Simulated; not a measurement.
The volume per atom in a series of structures.

Cell A: Ir (fcc, Fm-3m), 1 atom in the cell; spin state with PBE: run without spin, k-point mesh 26×26×26 on the run's own vectors.
```yaml
crystal:
  lattice:
    - [0.00000, 1.93569, 1.93569]
    - [1.93569, 0.00000, 1.93569]
    - [1.93569, 1.93569, 0.00000]
  atoms:
    - { symbol: Ir, position: [0.00000, 0.00000, 0.00000] }
```

Cell B: Ir (hcp, P6₃/mmc), 2 atoms in the cell; this is a structure built by hand that this text hasn't matched to a measured one; spin state with PBE: run without spin, k-point mesh 30×30×14 on the run's own vectors.
```
CELL_PARAMETERS angstrom
      2.74875     0.00000     0.00000
     -1.37437     2.38049     0.00000
      0.00000     0.00000     4.45494
ATOMIC_POSITIONS crystal
  Ir 0.33333 0.66667 0.75000
  Ir 0.66667 0.33333 0.25000
```

Plane-wave PAW calculations with the program, its PAW set soft_1. Each column's cells are at rest at that level. Cells are local rest points, mostly with their start's symmetry. The meshes named are those of the closing points.

Values (Å³):

| cell | PBE | r2SCAN (own geometry) |
|---|---|---|
| A | 14.51 | 14.22 |
| B | 14.58 | 14.28 |

With PBE the value of B exceeds that of A by 0.07 Å³. With r2SCAN (own geometry) the value of B exceeds that of A by 0.06 Å³.
